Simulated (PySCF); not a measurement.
Dichlorodifluoromethane, SMILES FC(F)(Cl)Cl, PBE0/def2-SVP optimised geometry. Atoms within 1.6 Å of the plane z = 0.0 Å (x, y, z in Å): F1 (-1.10, 0.92, 0.00), C2 (-0.66, -0.33, 0.00), F3 (-1.10, -0.92, -1.10), Cl4 (-1.30, -1.17, 1.41), Cl5 (1.10, -0.33, 0.00).

Calculation: PBE0/def2-TZVP in PySCF. Cells within 0.4 Å of a nucleus heavier than hydrogen are left out (blank, or x).

Map of the Laplacian of the electron density (e/bohr⁵), clipped to [-1.50, 1.50] on the plane z = 0.0 Å:

```
|333333333333333333333333333|
|333333333333333333333333333|
|333333333333333333333333333|
|333333333333333333333333333|
|333333333333333333333333333|
|333333333333333333333333333|
|333333334433333333333333333|
|333333346764333333333333333|
|333333478377433333333333333|
|33333358xxx8533333333333333|
|33333357xxx8543333333333333|
|333333484x36543333333333333|
|333333456413444310023333333|
|3333333442xx23319x913333333|
|3333333448xxx114xxx93333333|
|3333333444xx2222xxx53333333|
|333333344334333239413333333|
|333333334444433321233333333|
|333333334443333333333333333|
|333333333333333333333333333|
|333333333333333333333333333|
|333333333333333333333333333|
|333333333333333333333333333|
|333333333333333333333333333|
|333333333333333333333333333|
|333333333333333333333333333|
|333333333333333333333333333|
```
Scale: ten equal steps from -0.746 (start of '0') to 1.50 (end of '9'), in the order '0123456789'; x runs from -3.50 to 3.50, y from -3.50 (bottom) to 3.50 (top).
